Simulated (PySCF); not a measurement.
Gas-phase reaction: 4 PO → P₄ + 4 O

Energies from PySCF (xtb for GFN2), thermal terms from the rigid-rotor harmonic-oscillator model, ideal gas at 1 bar. The comparison is the NASA 1993 polynomial table, which mixes measured and estimated data. † marks an energy on the PBE0/def2-TZVP geometry and frequencies; other levels use their own. 6-31G* has spherical d functions here. Open shells (unrestricted): PO (multiplicity 2), O (multiplicity 3); the rest are closed-shell singlets. GFN2 has no spin-polarisation term. Spin-orbit splitting is ignored; it lowers the true energy and changes the entropy of PO, O. The table's entry may be an old estimate for PO, P₄ (not checked at source).

```csv
level,"ΔH°(298 K), kJ"
table,1174.0
BLYP/def2-TZVP†,(withheld)
GFN2-xTB,2731.1
HF/6-31G*,(withheld)
PBE0/def2-QZVP†,(withheld)
LDA/def2-TZVP†,1464.3
```

Task: What belongs in the gaps?

Result: 
- BLYP/def2-TZVP†, ΔH°(298 K), kJ: 1342.1
- HF/6-31G*, ΔH°(298 K), kJ: 404.6
- PBE0/def2-QZVP†, ΔH°(298 K), kJ: 1093.0
